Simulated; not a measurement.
Converging shifted k-point meshes: HgI₂ (Cm, 6 atoms in the cell)

```
HgI2
1.0
    2.47054    -3.70807     0.00000
    2.47054     3.70807     0.00000
    0.00000     0.00000    13.92668
Hg I
2 4
Direct
  0.65651   0.34349   0.00484
  0.34349   0.65651   0.50125
  0.60265   0.39735   0.63110
  0.39735   0.60265   0.13110
  0.08497   0.91503   0.37094
  0.91503   0.08497   0.87094
```

Computed with PBEsol, default PAW files made with PBE (plane waves).

Base settings: basis.ecutwfc = 420 eV; kpoints.mp_grid.grid = 5 5 1; hamiltonian.xc = pbesol; hamiltonian.pseudopotentials = {kind: paw} (the program's default PAW files); scf.occupations.method = fermi_dirac; scf.occupations.width = 0.02 eV.

In this ladder: kpoints.mp_grid.shift = 0.5 0.5 0.5.

Shifted meshes do not hold Γ, so a gap read on them misses any band edge there.

Only quantities that move along the ladder and can be compared are tabulated.

The count of work is k-points × plane waves × bands × iterations; it is no time. Core times come from one kind of shared machine, to one figure; runs under 30 s give none.

The starting cell comes from a database of computed structures (which also holds hypothetical and non-ambient phases and stackings), without a prior relaxation at this level. Its lattice was rescaled by up to half a per cent. One atom was moved a little off its site on purpose. Spin-orbit coupling is off. The program's pressure includes its estimate of the finite-basis (Pulay) stress.

| kpoints.mp_grid.grid | free energy less the last step's (meV/atom) | pressure (GPa) | largest difference of a force vector from the last step's (eV/Å) | gap on the mesh (eV) | count of work / last | core time / last (rough) |
|---|---|---|---|---|---|---|
| 2 2 1 | -110.17 | -1.62 | 0.173 | 3.045 | 0.0052 | – |
| 3 3 1 | -21.19 | -0.86 | 0.025 | 2.509 | 0.010 | – |
| 4 4 1 | -5.43 | -0.65 | 0.018 | 2.585 | 0.016 | – |
| 4 4 2 | -2.80 | -0.62 | 0.003 | 2.440 | 0.026 | – |
| 5 5 2 | -0.53 | -0.58 | 0.000 | 2.291 | 0.039 | – |
| 6 6 2 | -0.11 | -0.57 | 0.000 | 2.333 | 0.054 | 0.06 |
| 7 7 2 | -0.03 | -0.57 | 0.000 | 2.259 | 0.072 | 0.07 |
| 8 8 3 | 0.00 | -0.57 | 0.000 | 2.247 | 0.14 | 0.1 |
| 9 9 3 | 0.00 | -0.57 | 0.000 | 2.204 | 0.18 | 0.2 |
| 10 10 3 | 0.00 | -0.57 | 0.000 | 2.222 | 0.22 | 0.2 |
| 12 12 4 | 0.00 | -0.57 | 0.000 | 2.193 | 0.40 | 0.4 |
| 14 14 5 | 0.00 | -0.57 | 0.000 | 2.174 | 0.69 | 0.7 |
| 17 17 5 | 0.00 | -0.57 | 0.000 | 2.155 | 1.0 | 1 |

Coarsest kpoints.mp_grid.grid that holds the free energy within 5 meV/atom of the last step, with all finer ones: 4 4 2, at 0.026 of the last step's count of work; the step before is off by 5.4 meV/atom.

Coarsest kpoints.mp_grid.grid that holds the pressure within 0.2 GPa of the last step, with all finer ones: 4 4 1, at 0.016 of the last step's count of work; the step before is off by 0.29 GPa.

The gap on the mesh jumps up and down from mesh to mesh; it is no smooth measure of convergence.

Keys are those of the program.
